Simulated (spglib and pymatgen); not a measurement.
# SmInAu in P-62m

```cif
data_Au3In3Sm3
_chemical_formula_sum 'Sm3 In3 Au3'
_space_group_name_H-M_alt 'P-62m'
_space_group_IT_number 189
_space_group_name_Hall 'P -6 -2'
_cell_length_a 7.75565
_cell_length_b 7.75565
_cell_length_c 4.09772
_cell_angle_alpha 90.000
_cell_angle_beta 90.000
_cell_angle_gamma 120.000
loop_
_atom_site_label
_atom_site_type_symbol
_atom_site_symmetry_multiplicity
_atom_site_Wyckoff_symbol
_atom_site_fract_x
_atom_site_fract_y
_atom_site_fract_z
_atom_site_occupancy
Sm1 Sm 3 g 0.40840 0.40840 0.50000 1
In1 In 3 f 0.00000 0.25468 0.00000 1
Au1 Au 1 b 0.00000 0.00000 0.50000 1
Au2 Au 2 c 0.33333 0.66667 0.00000 1
```

How many optical modes are there at Γ, of which symmetry, and which show in IR and Raman spectra?

Point group -6m2, 9 atoms in the primitive cell, 27 modes. Γ = 2A1' + 2A2' + 7E' + A1'' + 4A2'' + 2E''. Acoustic: E' + A2''. IR active: 6E' + 3A2''. Raman active: 2A1' + 6E' + 2E''. Silent: 2A2' + A1''. (Labels as in phonopy's character tables, standard setting.)

Structure: Materials Project mp-621351, relaxed with DFT. Analysis: spglib and pymatgen, 0.01 Å.
